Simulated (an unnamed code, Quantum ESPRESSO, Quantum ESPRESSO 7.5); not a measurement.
# Band edges of 1T-SbTeBr, 1 layer under strain

Wanted: deformation of the bands of 1T-SbTeBr, 1 layer, driven from Python.

Calculated with Quantum ESPRESSO 7.5; plane-wave DFT, PBE, GBRV ultrasoft pseudopotentials (geometry by the unnamed code with PAW datasets; geometry under PBE).

### Step 1. The structure

The cell holds 3 atoms: 1 Br, 1 Sb and 1 Te. Its edges and angles: a = 4.197 Å, b = 4.197 Å, c = 18.012 Å, α = 90.0°, β = 90.0°, γ = 120.0°. It derives from SbTeBr. Vacuum lies along c.

This sheet is a model structure: its symmetry is held, and its stability is not tested here.

### Step 2. Relaxation with the unnamed code

The geometry comes first, from a plane-wave PAW code, so that the later runs on this slab share one structure.

Input file input.yaml:

```yaml
crystal:
  lattice:
    - [4.1965, 0.0, 0.0]
    - [-2.09825, 3.634275607, 0.0]
    - [0.0, 0.0, 18.0120004021]
  atoms:
    - { symbol: Br, position: [0.6666666667, 0.3333333333, 0.4163890647] }
    - { symbol: Sb, position: [0.0, 0.0, 0.4947130139] }
    - { symbol: Te, position: [0.3333333333, 0.6666666667, 0.5836109353] }
kpoints:
  mp_grid: { grid: [6, 6, 1] }
hamiltonian:
  xc: pbe
scf:
  occupations: { method: fermi_dirac, width: 0.05 }
  convergence: { dr2_threshold: 1.0e-08 }
efield:
  axis: 3
  dipole_correction: true
  ramp_position: 0.97
  ramp_width: 0.04
relax:
  f_tol: 0.01
  cell: { fix: [c, alpha, beta] }
output:
  write_potential: true
  write_density: true
  volumetric_format: npy
```

The run is started by

```
dft run input.yaml --threads 4 --pin off --max-ram 8192MiB --backend cpu --events-out ev --progress --plain --runs-dir out
```

Numbers of over 12 decimals in the logs are rounded to 6 here.

The log of the run:

```text
Warning: relax.cell: scf.convergence.dr2_threshold = 1e-8 eV is looser than the 3e-10 eV advised for a relaxation that steers and ends on the stress (1e-10 eV for each atom of the cell: 3). What an SCF threshold leaves in a stress goes as its square root, and in the free energy as the threshold itself, and one threshold admits the most on a small cell: [figures from the program's tests cut] Set scf.convergence.dr2_threshold to 3e-10 eV or tighter. The threshold is an SCF's pass mark: one that does not reach it within its budget of iterations ends unconverged, or closes short of it on a stop that the run arms, and scf.convergence.dr2_threshold's page says what that costs each kind of run
Engine: dft, aarch64-unknown-linux-gnu
Pseudopotentials: kind: paw
Pseudopotential: Br, paw, valence charge 7, recommended cutoff 420 eV (normal), Br.paw
Pseudopotential: Sb, paw, valence charge 15, recommended cutoff 420 eV (normal), Sb.paw
Pseudopotential: Te, paw, valence charge 16, recommended cutoff 420 eV (normal), Te.paw
Functional definition: PBE
  parameter kappa = 0.804
  parameter beta = 0.066725
  exchange = pbe_x(kappa = kappa, mu = beta*pi^2/3)
  correlation = pbe_c(beta = beta)
Crystal: 3 atoms, lattice volume = 274.705 Å³
Basis set: ecut = 420 eV, 5287 PW (Γ), exchange–correlation on 60×60×250 points (8 copies of the dense FFT grid, shifted against one another)
Bands: 23, of which v1, the nominal top of the filled ones, is band 19 counted from 1 (18 counted from 0)
Symmetry: 6 space group operations
Space group: P3m1 (ITA 156), of the structure as read, at distance tolerance 6.5e-5 Å
k-points: 7 of 36 (time reversal used)
Non-local potential: Br, projectors of the file, l = 0: 2, l = 1: 2, l = 2: 2
Non-local potential: Sb, projectors of the file, l = 0: 2, l = 1: 2, l = 2: 2, l = 3: 2
Non-local potential: Te, projectors of the file, l = 0: 2, l = 1: 2, l = 2: 2, l = 3: 2
PAW form: soft (Blöchl's): semilocal exchange-correlation on the pseudo side does not see the compensation charge
PAW one-centre angular grid: Br, 110 points (default); XC on 64 Gauss nodes
PAW one-centre angular grid: Sb, 590 points (default); XC on 64 Gauss nodes
PAW one-centre angular grid: Te, 590 points (default); XC on 64 Gauss nodes
Initial density: superposition of atomic densities (neutral atoms: chi_scale 0, normalization atom), corrected by the library's trained network
Initial wavefunctions: pseudopotential atomic-orbital guess
Functional: x = pbe(κ = 0.804, μ = 0.219515), c = pbe(β = 0.066725)
SCF iter   1: F=—  HF=-16248.295939 eV  |F-HF|=—  |Δ(HF+E_count)|=         —  Δρ=1.62e-3  dr2=1.01e-1  ethr=1.77e-3  p=0.069 e·Å  D=4.52e-2 V/Å  ΔV_dip=-0.81 eV  dr2_dipole=4.20e-2  V_vac-E_F(+/−)=4.52/5.33 eV  ⟨swp⟩=8.4  Hψ=883  notcnv=0
efield: sawtooth ramp at fractional position 0.9700 (set: `efield.ramp_position`, or a place that a band, a saddle search or an elastic batch's reference lends), width 0.0400; the density the first Hamiltonian is built on has a dipole p = 0.069 e·Å; the dipole correction subtracts the counter field D = 4.52e-2 V/Å, which shifts the + side's vacuum level by -0.81 eV against the − side's; the planar-averaged density in the ramp window peaks in size at 7.4e-6 e/Å³
preconditioner: auto → Resta (q_TF=auto, 1.962 Å⁻¹)  ε∞=2.1  [insulator: Δε(μ)=0.981 eV  Ē_g=9.143 eV  σ=0.050 eV  W_gap=1.00  n_scr=40 (ndim 8)  ℏωp=9.5 eV  f_vac=0.639  D(μ)=0.00/eV (n_scr^D=0)  ε∞_Penn≈2.1  vacuum switching on, ρ_ref=6.1e-3 e/Å³]
SCF iter   2: F=—  HF=-16248.321868 eV  |F-HF|=—  |Δ(HF+E_count)|=   2.59e-2  Δρ=3.61e-3  dr2=3.33e-1  ethr=2.66e-4  p=-0.023 e·Å  D=-1.51e-2 V/Å  ΔV_dip=0.27 eV  dr2_dipole=8.65e-2  V_vac-E_F(+/−)=5.15/4.88 eV  ⟨swp⟩=4.1  Hψ=359  notcnv=0  recentre
SCF iter   3: F=—  HF=-16248.283833 eV  |F-HF|=—  |Δ(HF+E_count)|=   3.80e-2  Δρ=7.04e-4  dr2=4.77e-3  ethr=2.66e-4  p=0.033 e·Å  D=2.20e-2 V/Å  ΔV_dip=-0.40 eV  dr2_dipole=2.15e-3  V_vac-E_F(+/−)=4.79/5.18 eV  ⟨swp⟩=3.3  Hψ=306  notcnv=0
SCF iter   4: F=—  HF=-16248.283906 eV  |F-HF|=—  |Δ(HF+E_count)|=   7.25e-5  Δρ=2.81e-4  dr2=8.89e-4  ethr=1.26e-5  p=0.015 e·Å  D=1.02e-2 V/Å  ΔV_dip=-0.18 eV  dr2_dipole=1.24e-4  V_vac-E_F(+/−)=4.92/5.10 eV  ⟨swp⟩=2.6  Hψ=269  notcnv=0
SCF iter   5: F=—  HF=-16248.283874 eV  |F-HF|=—  |Δ(HF+E_count)|=   3.15e-5  Δρ=1.43e-4  dr2=1.54e-4  ethr=2.34e-6  p=0.013 e·Å  D=8.29e-3 V/Å  ΔV_dip=-0.15 eV  dr2_dipole=2.00e-5  V_vac-E_F(+/−)=4.96/5.11 eV  ⟨swp⟩=2.3  Hψ=212  notcnv=0
SCF iter   6: F=—  HF=-16248.283887 eV  |F-HF|=—  |Δ(HF+E_count)|=   1.30e-5  Δρ=3.82e-5  dr2=8.37e-6  ethr=4.06e-7  p=0.010 e·Å  D=6.77e-3 V/Å  ΔV_dip=-0.12 eV  dr2_dipole=1.02e-6  V_vac-E_F(+/−)=4.99/5.11 eV  ⟨swp⟩=2.6  Hψ=302  notcnv=0
SCF iter   7: F=—  HF=-16248.283761 eV  |F-HF|=—  |Δ(HF+E_count)|=   1.26e-4  Δρ=1.67e-5  dr2=2.00e-6  ethr=2.20e-8  p=0.010 e·Å  D=6.66e-3 V/Å  ΔV_dip=-0.12 eV  dr2_dipole=2.03e-7  V_vac-E_F(+/−)=4.99/5.11 eV  ⟨swp⟩=2.4  Hψ=228  notcnv=0
SCF iter   8: F=—  HF=-16248.283761 eV  |F-HF|=—  |Δ(HF+E_count)|=   2.57e-8  Δρ=3.77e-6  dr2=1.13e-7  ethr=5.27e-9  p=0.010 e·Å  D=6.70e-3 V/Å  ΔV_dip=-0.12 eV  dr2_dipole=2.98e-9  V_vac-E_F(+/−)=4.99/5.11 eV  ⟨swp⟩=2.7  Hψ=273  notcnv=0
SCF iter   9: F=—  HF=-16248.283761 eV  |F-HF|=—  |Δ(HF+E_count)|=   2.18e-8  Δρ=1.62e-6  dr2=3.10e-8  ethr=2.98e-10  p=0.010 e·Å  D=6.70e-3 V/Å  ΔV_dip=-0.12 eV  dr2_dipole=2.60e-9  V_vac-E_F(+/−)=4.99/5.11 eV  ⟨swp⟩=2.7  Hψ=280  notcnv=0
SCF iter  10: F=-16248.283761 eV  HF=-16248.283761 eV  |F-HF|=6.46e-10  |Δ(HF+E_count)|=   6.20e-9  Δρ=2.58e-7  dr2=7.79e-10  ethr=2.63e-11  p=0.010 e·Å  D=6.71e-3 V/Å  ΔV_dip=-0.12 eV  dr2_dipole=1.52e-10  V_vac-E_F(+/−)=4.99/5.11 eV  ⟨swp⟩=9.3  Hψ=1043  notcnv=0
SCF 1 converged in 10 iterations: F = -16248.283761 eV  dr2 = 7.79e-10
  greatest PAW one-centre occupation: 0.998 electrons in one spin orbital (limit 2), on the Te atom at site 2 (counted from 0), in its partial waves of l = 2
relax step   1: F+E_penalty+E_count = -16248.28376083 eV  Δ(F+E_penalty+E_count) = +0.000e0 eV  max|allowed force component| = 1.833e0 eV/Å  Δτ_max = 0.0000 Å  P = +2.585 GPa  Ω = 274.705 Å³  fix = [c, alpha, beta]  reactions: c +2.678 GPa  (10 SCF iters, accepted)
Crystal: 3 atoms, lattice volume = 280.002 Å³
Basis set: ecut = 420 eV, 5443 PW (Γ), exchange–correlation on 60×60×250 points (8 copies of the dense FFT grid, shifted against one another)
Initial density: handed on by an earlier stage of this run
Initial wavefunctions: those handed on with the density
[...]
SCF iter   8: F=-16248.725646 eV  HF=-16248.725646 eV  |F-HF|=1.85e-9  |Δ(HF+E_count)|=   3.89e-8  Δρ=9.68e-7  dr2=3.32e-9  ethr=2.63e-11  p=0.076 e·Å  D=4.88e-2 V/Å  ΔV_dip=-0.88 eV  dr2_dipole=6.37e-11  V_vac-E_F(+/−)=4.71/5.59 eV  ⟨swp⟩=9.6  Hψ=1069  notcnv=0
SCF 3 converged in 8 iterations: F = -16248.725646 eV  dr2 = 3.32e-9
relax step   3: F+E_penalty+E_count = -16248.72564564 eV  Δ(F+E_penalty+E_count) = -3.866e-2 eV  max|allowed force component| = 8.863e-2 eV/Å  Δτ_max = 0.0809 Å  P = +0.085 GPa  Ω = 280.650 Å³  energy of the carried Pulay correction = -3.105e-4 eV  fix = [c, alpha, beta]  reactions: c +0.103 GPa  (8 SCF iters, accepted)
[...]
relax step   4: F+E_penalty+E_count = -16248.72668593 eV  Δ(F+E_penalty+E_count) = -1.040e-3 eV  max|allowed force component| = 4.761e-3 eV/Å  Δτ_max = 0.0143 Å  P = +0.006 GPa  Ω = 280.864 Å³  energy of the carried Pulay correction = -3.215e-4 eV  fix = [c, alpha, beta]  reactions: c +0.007 GPa  (7 SCF iters, accepted)
Initial wavefunctions: pseudopotential atomic-orbital guess (no wavefunctions were taken with the density)
iter 1 solved again at ethr=2.45e-6 eV; its pass at ethr=3.10e-3 eV (dr2=9.30e-4 eV) is discarded
SCF iter   1: F=—  HF=-16248.725890 eV  |F-HF|=—  |Δ(HF+E_count)|=         —  Δρ=7.33e-5  dr2=3.91e-7  ethr=2.45e-6  p=0.080 e·Å  D=5.17e-2 V/Å  ΔV_dip=-0.93 eV  dr2_dipole=2.98e-11  V_vac-E_F(+/−)=4.69/5.63 eV  ⟨swp⟩=3.0  Hψ=1321  notcnv=0
efield: sawtooth ramp at fractional position 0.9700 (set: `efield.ramp_position`, or a place that a band, a saddle search or an elastic batch's reference lends), width 0.0400; the density the first Hamiltonian is built on has a dipole p = 0.080 e·Å; the dipole correction subtracts the counter field D = 5.17e-2 V/Å, which shifts the + side's vacuum level by -0.93 eV against the − side's; the planar-averaged density in the ramp window peaks in size at 2.4e-6 e/Å³
eigensolver tolerance schedule: the retry pair's looser diagonalisation over-reported the residual by 2377.28 of it (diagonalisation noise at an unbounded share of the residual, at the tolerance the schedule requests for it); recorded, not acted on — ethr = c·dr2/N_el stays at c = 1.0e-1
preconditioner: auto → Resta (q_TF=auto, 1.955 Å⁻¹)  ε∞=2.2  [insulator: Δε(μ)=1.357 eV  Ē_g=8.435 eV  σ=0.050 eV  W_gap=1.00  n_scr=40 (ndim 8)  ℏωp=9.4 eV  f_vac=0.616  D(μ)=0.00/eV (n_scr^D=0)  ε∞_Penn≈2.2  vacuum switching on, ρ_ref=5.2e-3 e/Å³]
SCF iter   2: F=—  HF=-16248.726567 eV  |F-HF|=—  |Δ(HF+E_count)|=   6.77e-4  Δρ=3.67e-5  dr2=1.04e-7  ethr=1.03e-9  p=0.080 e·Å  D=5.17e-2 V/Å  ΔV_dip=-0.93 eV  dr2_dipole=1.90e-9  V_vac-E_F(+/−)=4.69/5.62 eV  ⟨swp⟩=3.4  Hψ=426  notcnv=0
SCF iter   3: F=—  HF=-16248.726931 eV  |F-HF|=—  |Δ(HF+E_count)|=   3.64e-4  Δρ=8.27e-6  dr2=1.44e-7  ethr=2.74e-10  p=0.080 e·Å  D=5.16e-2 V/Å  ΔV_dip=-0.93 eV  dr2_dipole=4.75e-8  V_vac-E_F(+/−)=4.69/5.62 eV  ⟨swp⟩=3.4  Hψ=290  notcnv=0
SCF iter   4: F=—  HF=-16248.726957 eV  |F-HF|=—  |Δ(HF+E_count)|=   2.66e-5  Δρ=3.99e-6  dr2=8.74e-8  ethr=2.74e-10  p=0.080 e·Å  D=5.17e-2 V/Å  ΔV_dip=-0.93 eV  dr2_dipole=2.64e-8  V_vac-E_F(+/−)=4.69/5.63 eV  ⟨swp⟩=2.1  Hψ=195  notcnv=0
SCF iter   5: F=—  HF=-16248.726965 eV  |F-HF|=—  |Δ(HF+E_count)|=   7.96e-6  Δρ=1.66e-6  dr2=1.17e-8  ethr=2.30e-10  p=0.080 e·Å  D=5.17e-2 V/Å  ΔV_dip=-0.93 eV  dr2_dipole=3.41e-9  V_vac-E_F(+/−)=4.69/5.62 eV  ⟨swp⟩=1.7  Hψ=181  notcnv=0
SCF iter   6: F=-16248.726968 eV  HF=-16248.726968 eV  |F-HF|=2.86e-7  |Δ(HF+E_count)|=   2.73e-6  Δρ=3.75e-7  dr2=6.61e-10  ethr=2.63e-11  p=0.080 e·Å  D=5.17e-2 V/Å  ΔV_dip=-0.93 eV  dr2_dipole=1.67e-10  V_vac-E_F(+/−)=4.69/5.63 eV  ⟨swp⟩=12.6  Hψ=1171  notcnv=0
SCF 5 converged in 6 iterations: F = -16248.726968 eV  dr2 = 6.61e-10
relax step   5: F+E_penalty+E_count = -16248.72696828 eV  Δ(F+E_penalty+E_count) = -2.824e-4 eV  max|allowed force component| = 4.712e-3 eV/Å  Δτ_max = 0.0000 Å  P = +0.005 GPa  Ω = 280.864 Å³  fix = [c, alpha, beta]  reactions: c +0.005 GPa  stress off target by 4.87e-3 GPa on what of the cell is left free  SCF on the basis re-selected at this cell (its energy is not comparable with the rows above)  (6 SCF iters)
basis re-selected at this cell: Δ(F+E_penalty+E_count) = -2.824e-4 eV, ΔP = -0.001 GPa vs the last step (what re-selecting the basis moved, of the pressure what is left beyond the Pulay correction that the steps carried, after the strain that the cell walked since its last selection, with what the two solves' SCF thresholds leave and, on support functions, any second-order correction that the steps lacked; it is no m [...]
WARN: The output density's exchange-correlation potential varies sharply where the density is thin. Do not read a vacuum level from v_tot or v_xc, or from such a field of the output density. On a cell that repeats whose density bears no net charge and no dipole along the vacuum's axis use v_es (v_loc + v_h of the components); under efield.dipole_correction with no amplitude use v_es + v_field, which holds any externa [...]
SCF converged after 6 iterations
Free energy (F): -16248.726968 eV
Harris-Foulkes:  -16248.726968 eV  (|F-HF|=2.86e-7)
Internal energy: -16248.726968 eV  (E = F + TS)
E sigma→0 (E₀):  -16248.726968 eV
Entropy (-TS):   -0.000000 eV (-0.000 meV/atom)
Fermi energy:    -0.948928 eV
Dipole field:    D = 0.051649 V/Å  (p = 0.080168 e·Å, saw-weighted, corrected)
Work function:   Φ+ = 4.6946 eV   Φ− = 5.6249 eV
Levels:          The Fermi level and band energies are counted from a zero that moves with the ramp; work functions are not
--- Per-component energies (eV) ---
  E_band       = -800.263415
  E_kinetic    = 517.646020
  E_local      = -16784.616720  (includes V_loc(G=0)·N_el)
  E_nonlocal   = 120.584604
  E_hartree    = 8265.488908
  E_xc         = -525.660026
  E_vxc        = -301.658033  (∫ρ·V_xc dr)
  E_paw        = -11482.205863  (= ΣΔE_a)
  E_vpaw       = -882.090304  (= ΣTr[D̂ρ^β])
  E_aug_tail   = -0.000199  (compensation charges beyond the density's cutoff)
  E_efield     = 0.002070  (sawtooth field / dipole correction)
  E_vefield    = -1.106354  (∫n·V_field dr)
  E_ewald      = 3640.034238
  E_smearing   = -0.000000  (= −TS)
  E_closure    = -0.000000  (closes the sum)
  Σ components = -16248.726968   (vs F -16248.726968, Δ=0.00e0)
--- Forces (eV/Å), atoms counted from 1 ---
  atom   1  Br    -0.00000000    -0.00000000    -0.00471080
  atom   2  Sb     0.00000000     0.00000000     0.00399427
  atom   3  Te     0.00000000     0.00000000     0.00071961
  max |Σ_I F_I| component: 3.09e-6 eV/Å
--- Stress (GPa, compression-positive) ---
        0.004870       0.000000       0.000000
        0.000000       0.004870      -0.000000
        0.000000      -0.000000       0.005443
  P = ⅓ Tr σ = 0.0051 GPa (0.051 kbar)
--- Band table (eV; the first three rows and the last of 7) ---
  k-point 0: bands = [... 15 lower, -3.3858, -2.2619, -2.2619, -2.0851, -0.3233, 0.5477, 0.5477, 3.2822]
  k-point 1: bands = [... 15 lower, -3.6822, -3.0479, -2.4048, -1.6801, 0.1737, 0.9251, 1.0819, 3.5698]
  k-point 2: bands = [... 15 lower, -4.1565, -3.0407, -2.6433, -2.2171, 0.4739, 1.3949, 1.7134, 3.6276]
  k-point 6: bands = [... 15 lower, -5.0139, -3.2491, -2.9136, -2.0226, 1.0218, 1.8566, 1.9828, 5.2636]
--- Relaxed structure (4 steps of the walk, 4 accepted, 1 SCFs on fresh bases) ---
  F+E_penalty+E_count = -16248.72696828 eV   max|allowed force component| = 4.712e-3 eV/Å   (the final SCF, on the basis selected at the relaxed cell)
  cell:  # Å, volume = 280.8643 Å³
    - [4.243283, 0, 0]
    - [-2.121642, 3.674791, 0]
    - [0, 0, 18.0120004021]
  atoms:
    - { symbol: Br, position: [0.666667, 0.333333, 0.400249] }
    - { symbol: Sb, position: [0, 0, 0.499480] }
    - { symbol: Te, position: [0.333333, 0.666667, 0.594984] }
```

It took 5.5 s on 4 threads of Arm Neoverse V2, shared host; peak memory 0.63 GiB; 20 s of CPU time.

The steps of the relaxation:

```csv
step,energy less that of the first step (eV),largest force component (eV/Å),pressure (GPa),volume (Å³)
1,0.0000,1.8334,2.59,274.71
2,-0.4032,0.5520,0.59,280.00
3,-0.4419,0.0886,0.09,280.65
4,-0.4429,0.0048,0.01,280.86
5*,-0.4432,0.0047,0.01,280.86
```

Relaxation steps marked * repeat the geometry before them on a plane-wave basis chosen anew for their cell, so energy and pressure can jump there.

Forces are held to the 6 operations that the run works with; a distortion that breaks them can't arise in this run.

```csv
cell as run,before,after,change
a (Å),4.197,4.243,+1.1 %
b (Å),4.197,4.243,+1.1 %
```

The atoms that moved most (Å, along periodic axes as changes of fractional coordinates times the final cell, across vacuum about the mean position):

```csv
atom,dx,dy,dz,length
Br1,0.000,0.000,-0.291,0.291
Te3,0.000,0.000,0.205,0.205
Sb2,0.000,0.000,0.086,0.086
```

Final coordinates:

```xyz
3
Lattice="4.2433 0.0000 0.0000 -2.1216 3.6748 0.0000 0.0000 0.0000 18.0120" Properties=species:S:1:pos:R:3
Br    2.1216    1.2249    7.2093
Sb    0.0000    0.0000    8.9966
Te    0.0000    2.4499   10.7168
```

This step gave:

| Quantity | Value |
| --- | --- |
| free energy | -16248.7270 eV |
| Fermi energy | -0.9489 eV |
| gap by band count | 1.357 eV |
| symmetry operations | 6 |
| dipole along the normal | 0.08017 e·Å |
| vacuum level at the upper face over a Fermi level inside the gap | 4.695 eV |
| vacuum level at the lower face over a Fermi level inside the gap | 5.625 eV |

[end of part 1 of 2]

[Logs are printed without paths, hosts, clocks, repeated set-up lines and the standing remarks that a program may print on its own settings, such as how far it seeks lower states.]

[Hosts, paths, dates, database ids (printed as entryN), source tags and the programs' standing remarks are cut or masked in the printed files.]

[Maps of the electrostatic potential energy from the unnamed code leave out the sawtooth potential of an applied field or a dipole correction, so their vacuum need not be flat; planar profiles and work functions include it.]
